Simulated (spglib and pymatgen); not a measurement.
**YSbO4: one structure**

Space group P-1 (No. 2); a = 5.3517 Å, b = 7.4776 Å, c = 7.5857 Å, α = 81.05°, β = 88.10°, γ = 89.70°

```tsv
atom	site	symmetry	x	y	z
Y	2i	1	0.7355	0.6115	0.1341
Y	2i	1	0.7860	0.1073	0.1573
Sb	2i	1	0.2385	0.8046	0.3363
Sb	2i	1	0.2757	0.3072	0.3365
O	2i	1	0.0872	0.3086	0.5643
O	2i	1	0.3872	0.5597	0.3284
O	2i	1	0.1311	0.0606	0.3319
O	2i	1	0.5977	0.1956	0.4330
O	2i	1	0.0395	0.8264	0.1152
O	2i	1	0.4915	0.3241	0.1130
O	2i	1	0.4704	0.1226	0.8150
O	2i	1	0.0094	0.3808	0.1696
```

### Question
Compute the powder pattern for Cu Kα radiation (λ = 1.54184 Å).

### Answer
Simulated powder pattern, Cu Kα, λ = 1.54184 Å (kinematic, ideal powder, no thermal factors, no anomalous dispersion; the 30 strongest lines at most, above 1 %, up to 2θ = 90°):

```csv
2θ (°),I/Imax (%),hkl
20.72,9.5,(-1 0 1)
23.76,23,(002)
24.10,22,(020)
25.17,11,(021)
28.65,75,(102)
29.39,100,(120)+(1 -2 0)
29.56,67,(-1 0 2)
30.07,13,(121)
30.51,18,(-1 2 1)
31.26,12,(022)
33.00,8.3,(1 -2 1)
33.51,35,(200)
35.20,12,(122)
35.96,10,(-1 2 2)
36.74,18,(0 -2 2)+(211)
40.34,11,(023)
45.86,10,(222)
48.63,13,(004)
48.93,21,(041)
49.99,16,(2 -2 2)
51.14,21,(2 2 -2)
51.16,10,(104)
52.29,9.0,(-1 0 4)
54.24,8.8,(-2 2 3)
55.67,9.7,(1 -4 1)
55.94,8.4,(1 4 -1)
56.43,9.0,(302)
57.39,12,(320)+(3 -2 0)
58.02,9.1,(-3 0 2)
60.43,8.7,(-1 4 3)
```

Structure: Materials Project mp-1207765, relaxed with DFT. By spglib and pymatgen, symprec 0.01 Å.
